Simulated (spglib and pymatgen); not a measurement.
Space group P6₃/mcm (No. 193); a = 9.7869 Å, b = 9.7869 Å, c = 7.1663 Å, α = 90.00°, β = 90.00°, γ = 120.00°

```tsv
atom	site	symmetry	x	y	z
La	6g	m2m	0.2779	0.2779	0.7500
La	4d	3.2	0.3333	0.6667	0.0000
Sn	6g	m2m	0.3847	0.3847	0.2500
I	2b	-3.m	0.0000	0.0000	0.0000
```

### Question
Compute the powder pattern for Cu Kα radiation (λ = 1.54184 Å).

### Answer
Simulated powder pattern, Cu Kα, λ = 1.54184 Å (kinematic, ideal powder, no thermal factors, no anomalous dispersion; the 30 strongest lines at most, above 1 %, up to 2θ = 90°):

| 2θ (°) | I/Imax (%) | hkl |
|---|---|---|
| 24.85 | 7.3 | (0002) |
| 27.85 | 2.3 | (2 1 -3 0) |
| 30.57 | 45 | (2 1 -3 1) |
| 30.93 | 100 | (1 1 -2 2) |
| 31.67 | 74 | (3 0 -3 0) |
| 40.38 | 14 | (3 1 -4 1) |
| 44.86 | 26 | (2 2 -4 2) |
| 47.48 | 13 | (2 1 -3 3) |
| 48.51 | 8.4 | (3 2 -5 1) |
| 49.27 | 3.7 | (4 1 -5 0) |
| 50.01 | 2.7 | (4 0 -4 2) |
| 50.97 | 10 | (0004) |
| 54.79 | 5.6 | (3 1 -4 3) |
| 55.95 | 18 | (4 1 -5 2) |
| 56.41 | 5.1 | (3 3 -6 0) |
| 59.10 | 10.0 | (4 2 -6 1) |
| 61.26 | 22 | (3 0 -3 4) |
| 61.49 | 4.1 | (3 2 -5 3) |
| 62.36 | 8.8 | (5 1 -6 1) |
| 63.63 | 2.3 | (4 2 -6 2) |
| 69.22 | 2.5 | (5 2 -7 0) |
| 70.83 | 5.8 | (4 2 -6 3) |
| 72.21 | 3.7 | (2 1 -3 5) |
| 73.61 | 2.3 | (4 1 -5 4) |
| 73.81 | 5.4 | (5 1 -6 3) |
| 74.80 | 5.1 | (5 2 -7 2) |
| 79.46 | 3.8 | (3 3 -6 4) |
| 83.27 | 5.9 | (1 1 -2 6) |
| 84.45 | 3.6 | (7 0 -7 2)+(5 3 -8 2) |
| 86.74 | 2.5 | (7 1 -8 0) |

The structure is the DFT-relaxed one (GGA, GGA+U or r2SCAN) of Materials Project entry mp-30211. Analysis: spglib and pymatgen, 0.01 Å.
